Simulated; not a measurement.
Process, species as SMILES: Cc1cccc(C)n1 [2,6-dimethylpyridine] + H+ -> Cc1cccc(C)[nH+]1
Geometries: B3LYP-D3(BJ)/def2-TZVP minima from the program. Frequencies are from the program. Unstable Hartree-Fock reference: Cc1cccc(C)n1.

Property: proton affinity (enthalpy at 298 K, with B3LYP-D3(BJ) rigid-rotor harmonic-oscillator terms), positive where the reaction releases energy, in eV. Cores are frozen in the correlated levels unless marked. Spin-orbit coupling is left out. Non-relativistic. CBS marks a two-point X^-3 extrapolation of the correlation energy; Hartree-Fock from the larger set. [CCSD(T)-MP2]/basis is that difference in the basis named.

RI-MP2/CBS(cc-pVTZ,cc-pVQZ)+[CCSD(T)-MP2]/cc-pVTZ gives 9.98 eV.

Question: Another calculation gave 10.01 eV. Which level was it?
(A) BLYP/def2-TZVPD
(B) SVWN5/def2-TZVPD
(C) BHLYP/def2-TZVPD

Answer: A, BLYP/def2-TZVPD. The others give 9.79 (SVWN5), 10.13 (BHLYP) eV.
